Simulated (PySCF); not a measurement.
Gas-phase reaction: SnH2Cl2 + Cl2 = SnCl4 + H2

Computed with PySCF and rigid-rotor harmonic-oscillator thermochemistry at 1 bar. † marks an energy on the PBE0/def2-TZVP geometry and frequencies. MP2 freezes the core. All species are closed-shell singlets. Sn: scalar-relativistic def2 core potential, no spin-orbit coupling. SnH2Cl2: computed as isolated molecules; such fragments, hydroxides, amides, oligomers or adducts are transient or little studied in the gas. MP2 isn't extrapolated to the basis-set limit; its ΔH°(298 K) is -347.0 kJ in def2-SVP and -335.1 kJ in def2-TZVPP. The harmonic model lacks anharmonicity and excited electronic states, which grow with temperature; levels with a mode under 35 cm⁻¹ are left out. Soft modes under 120 cm⁻¹ make the harmonic entropy rough for SnH2Cl2, SnCl4.

ΔH° and ΔS° at 298 K: BLYP/def2-TZVP† -287 kJ, -39 J/K; MP2/def2-SVP† -347 kJ, -39 J/K; MP2/def2-TZVPP† -335 kJ, -39 J/K; PBE/def2-TZVP† -292 kJ, -39 J/K; ωB97X-V/def2-TZVP† -310 kJ, -39 J/K.

Question: With the heat capacities included, give log10 K (1 bar) at 600, 1400, 1600, 1800, 2500 K from BLYP/def2-TZVP†, MP2/def2-SVP†, MP2/def2-TZVPP†, PBE/def2-TZVP†, ωB97X-V/def2-TZVP†.

Answer: 
| T (K) | BLYP/def2-TZVP† | MP2/def2-SVP† | MP2/def2-TZVPP† | PBE/def2-TZVP† | ωB97X-V/def2-TZVP† |
|---|---|---|---|---|---|
| 600 | 23.1 | 28.3 | 27.3 | 23.5 | 25.1 |
| 1400 | 9.1 | 11.4 | 10.9 | 9.3 | 10.0 |
| 1600 | 7.8 | 9.8 | 9.4 | 8.0 | 8.6 |
| 1800 | 6.8 | 8.5 | 8.2 | 6.9 | 7.5 |
| 2500 | 4.5 | 5.8 | 5.5 | 4.6 | 5.0 |
